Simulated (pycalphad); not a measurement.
All values are pycalphad results on the COST 507 light-alloy database (1999) (1 atm), not direct measurements. No gas phase is included, though pure Zn would boil below 1450 K. These are 1990s assessments: newer ones move some temperatures and phases. Diffusion is slow at the low end, where real alloys seldom reach equilibrium.

How does the equilibrium phase assembly of Cu-11.55Zn (at.%) change on cooling from 1450 K to 350 K?


```csv
T (K),phases above,phases below
1312.7,liquid,fcc + liquid
1297.9,fcc + liquid,fcc
```
Changes were sought between steps of 20 K, so a narrower field can be missed.
